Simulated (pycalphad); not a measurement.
Computed with pycalphad from the COST 507 light-alloy database (1999), at 1 atm. The data set is of 1999 and partly superseded. Phase fractions are per mole of atoms.

Compare equilibrium and Scheil-Gulliver solidification of Al-4.8Zn-8.6Sn (at.%).

Both start at the liquidus, 878 K. In full equilibrium the last liquid goes at 473 K (range 405 K), and at 460 K the alloy holds fcc + bct (Sn) + hcp (Zn). With no diffusion in the solid (Scheil-Gulliver, steps of 2 K) the liquid lasts to an invariant point at 471 K (range 407 K), where the last 0.10 of it freezes; the solid then holds fcc 0.89, bct (Sn) 0.09, hcp (Zn) 0.03.

```
last step ahead of the change, T (K)  liquid left there  liquid composition there (at.%)    solids forming below it
------------------------------------  -----------------  -------------------------------  -------------------------
878                                                1.00                   4.8 Zn, 8.6 Sn                        fcc
518                                                0.11                 23.5 Zn, 74.0 Sn             fcc + hcp (Zn)
471                                                0.10                 13.4 Zn, 85.4 Sn  bct (Sn) + fcc + hcp (Zn)
```
Solids once formed stay as they are in this model, so peritectic reactions do not proceed; the changes are located to one step.
